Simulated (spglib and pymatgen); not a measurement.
The cell below is in an arbitrary setting: basis, origin, orientation and order of atoms are not standard.

```xyz
24
Lattice="0.0000 15.4584 6.8712 6.5242 -15.4584 6.8712 0.0000 15.4584 0.0000" Properties=species:S:1:pos:R:3 pbc="T T T"
Ba     4.5798     2.9300     9.7032
Ba     1.3176    10.6592     2.8319
Ba     1.3176    22.1247     6.2675
Ba     4.5798    -1.0629     6.2675
Cl     6.2305     8.0847    10.7808
Cl     2.2739    13.2996     4.3683
Cl     6.1911     0.3555    10.7808
Cl     3.6235     5.5704     4.3683
Cl     0.3614    19.4842     4.7311
Cl     3.6235    11.7550     7.8040
Cl     2.9290     8.0847     8.6255
Cl     6.2305    -6.2177     7.3452
Cl     5.5360    11.7550    11.6024
Cl     6.1911     1.5115     7.3452
Cl     2.2739    19.4842     7.8040
Cl     5.5360     5.5704     8.1668
Cl     2.9684     1.5115     5.1899
Cl     0.3614    13.2996     1.2955
Cl     2.9684    15.8139     8.6255
Cl     2.9290     9.2407     5.1899
Zn     4.5798    -5.0991     6.2675
Zn     1.3176    18.0885     6.2675
Zn     4.5798     6.9662     9.7032
Zn     1.3176    14.6954     2.8319
```

Task: Reduce this cell to its standard setting and name the space group.

Result: Orthorhombic, point group mmm, Pearson symbol oP24; the primitive cell holds 24 atoms. Sites, in one of the equivalent choices of origin:

Space group Pbcn (No. 60); a = 6.524 Å, b = 15.458 Å, c = 6.871 Å, α = β = γ = 90.00°

```
atom  site  symmetry       x       y       z
----  ----  --------  ------  ------  ------
Ba      4c       .2.  0.0000  0.1292  0.2500
Zn      4c       .2.  0.0000  0.3902  0.2500
Cl      8d         1  0.1466  0.3000  0.0264
Cl      8d         1  0.2530  0.4626  0.4068
```

Coordinates from mp-23522 of the Materials Project (computed, not measured). By spglib and pymatgen, symprec 0.01 Å.
